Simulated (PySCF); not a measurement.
Gas-phase reaction: SnHF3 + 3 HF ⇌ SnH4 + 6 F

Method: PySCF energies (xtb for GFN2) plus ideal-gas RRHO corrections (1 bar). † marks an energy on the PBE0/def2-TZVP geometry and frequencies; other levels use their own. MP2 freezes the core. Open shells (unrestricted): F (multiplicity 2); the rest are closed-shell singlets. GFN2 has no spin-polarisation term. Spin-orbit splitting is ignored; it lowers the true energy and changes the entropy of F. Sn: scalar-relativistic def2 core potential, no spin-orbit coupling. SnHF3: computed as isolated molecules; such fragments, hydroxides, amides, oligomers or adducts are transient or little studied in the gas. MP2 isn't extrapolated to the basis-set limit.

M06-2X/def2-TZVP† gives ΔH°(298 K) = 2232 kJ.

**Question.** What do PBE0/def2-QZVP†, GFN2-xTB, MP2/def2-TZVPP† give?

**Answer.** PBE0/def2-QZVP†: 2172 kJ; GFN2-xTB: 1829 kJ; MP2/def2-TZVPP†: 2329 kJ. For scale, ΔH°(298 K) is 2232 kJ at this level, 2178 kJ at ωB97M-V/def2-TZVP†, and runs from 1405 to 2642 kJ over the 18 levels computed.
